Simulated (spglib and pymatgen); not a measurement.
This cell was written in a non-standard basis with a shifted origin.

```yaml
crystal:
  lattice:
    - [-9.98905, 0.00000, -14.37244]
    - [9.98905, 4.20482, 14.37244]
    - [3.14668, -4.20482, -14.37244]
  atoms:
    - { symbol: Ho, position: [0.77771, 0.19245, 0.20344] }
    - { symbol: Ho, position: [0.90371, 0.37465, 0.88564] }
    - { symbol: Ho, position: [0.18471, 0.04125, 0.05224] }
    - { symbol: Ho, position: [0.97071, 0.10935, 0.12034] }
    - { symbol: Ho, position: [0.41231, 0.17325, 0.68424] }
    - { symbol: Ho, position: [0.81931, 0.02205, 0.53304] }
    - { symbol: Ho, position: [0.62631, 0.10515, 0.61614] }
    - { symbol: Ho, position: [0.69331, 0.83985, 0.85084] }
    - { symbol: Sb, position: [0.06721, 0.73355, 0.74454] }
    - { symbol: Sb, position: [0.87161, 0.81865, 0.82964] }
    - { symbol: Sb, position: [0.19871, 0.29515, 0.30614] }
    - { symbol: Sb, position: [0.57361, 0.96235, 0.97334] }
    - { symbol: Sb, position: [0.99591, 0.38065, 0.39164] }
    - { symbol: Sb, position: [0.77081, 0.43885, 0.44984] }
    - { symbol: Sb, position: [0.10891, 0.63665, 0.14764] }
    - { symbol: Sb, position: [0.60111, 0.83385, 0.34484] }
    - { symbol: Sb, position: [0.72541, 0.39585, 0.90684] }
    - { symbol: Sb, position: [0.31391, 0.54645, 0.05744] }
    - { symbol: Sb, position: [0.52981, 0.48095, 0.99194] }
    - { symbol: Sb, position: [0.28311, 0.66805, 0.67904] }
    - { symbol: Sb, position: [0.44721, 0.28615, 0.29714] }
    - { symbol: Sb, position: [0.48811, 0.57785, 0.58884] }
    - { symbol: Sb, position: [0.37321, 0.02905, 0.04004] }
    - { symbol: Sb, position: [0.14981, 0.92835, 0.43934] }
    - { symbol: Sb, position: [0.82621, 0.77565, 0.28664] }
    - { symbol: Sb, position: [0.22381, 0.18545, 0.69644] }
    - { symbol: Sb, position: [0.02341, 0.25215, 0.76314] }
    - { symbol: Sb, position: [0.39831, 0.91935, 0.43034] }
```

Q: Determine the space group and list the independent atoms.

A: Monoclinic, point group 2/m, Pearson symbol mP28; the primitive cell holds 28 atoms. Sites, in one of the equivalent choices of origin:

Space group P2₁/m (No. 11); a = 13.1357 Å, b = 4.2048 Å, c = 14.7129 Å, α = 90.00°, β = 102.35°, γ = 90.00°

```tsv
atom	site	symmetry	x	y	z
Ho	2e	m	0.3940	0.2500	0.2292
Ho	2e	m	0.6622	0.2500	0.1448
Ho	2e	m	0.6701	0.2500	0.4222
Ho	2e	m	0.0478	0.7500	0.3638
Sb	2e	m	0.1407	0.2500	0.2223
Sb	2e	m	0.1424	0.2500	0.5187
Sb	2e	m	0.1529	0.2500	0.8247
Sb	2e	m	0.4200	0.2500	0.0251
Sb	2e	m	0.0302	0.7500	0.1013
Sb	2e	m	0.8617	0.2500	0.3231
Sb	2e	m	0.2810	0.7500	0.0604
Sb	2e	m	0.2877	0.7500	0.3498
Sb	2e	m	0.4238	0.2500	0.7346
Sb	2e	m	0.4240	0.2500	0.4474
```

The structure is the DFT-relaxed one (GGA, GGA+U or r2SCAN) of Materials Project entry mp-11140. By spglib and pymatgen, symprec 0.01 Å.
